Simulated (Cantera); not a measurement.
Predominance diagram of Li at 1402 °C against the partial pressures of O2 and F2 (log10, bar). Cantera with NASA thermochemical tables; ideal gases at 1 bar, condensed phases pure. Candidates: Li(l), LiF(l), Li2O(s). Only these pure phases compete in this equilibrium. Not in the tables: the peroxide.

Task: Which phase is stable at these pairs, and which metal-bearing vapour leads over it? (-5.2, -9.5); (-0.3, -17.1); (-1.2, -7.6); (-3.7, -15.2); (-1.8, -3.8); (-5.5, -15.2); (-2.7, -15.2)

Result: 
```
log p(O2)  log p(F2)   phase  chief vapour  log p (bar)
---------  ---------  ------  ------------  -----------
-5.2            -9.5  LiF(l)           LiF         -1.2
-0.3           -17.1  LiF(l)           LiF         -1.2
-1.2            -7.6  LiF(l)           LiF         -1.2
-3.7           -15.2  LiF(l)           LiF         -1.2
-1.8            -3.8  LiF(l)           LiF         -1.2
-5.5           -15.2  LiF(l)           LiF         -1.2
-2.7           -15.2  LiF(l)           LiF         -1.2
```
